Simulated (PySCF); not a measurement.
Gas-phase reaction: 3 Si + 3 C3H6 (propylene) → c-Si3H6 + 3 C3H4 (cyclic)

Method: PySCF energies plus ideal-gas RRHO corrections (1 bar). † marks an energy on the PBE0/def2-TZVP geometry and frequencies; other levels use their own. 6-31G* has spherical d functions here. Open shells (unrestricted): Si (multiplicity 3); the rest are closed-shell singlets. Spin-orbit splitting is ignored; it lowers the true energy and changes the entropy of Si. B3LYP is the form with VWN-RPA correlation. c-Si3H6: computed as isolated molecules; such fragments, hydroxides, amides, oligomers or adducts are transient or little studied in the gas.

PBE0/def2-QZVP† gives ΔH°(298 K) = -341 kJ.

### Question
What do PBE0/def2-TZVP, BLYP/def2-TZVP†, B3LYP/6-31G* give?

### Answer
PBE0/def2-TZVP: -343 kJ; BLYP/def2-TZVP†: -269 kJ; B3LYP/6-31G*: -231 kJ. For scale, ΔH°(298 K) is -341 kJ at this level, -331 kJ at ωB97M-V/def2-TZVP†, and runs from -509 to 93 kJ over the 20 levels computed.
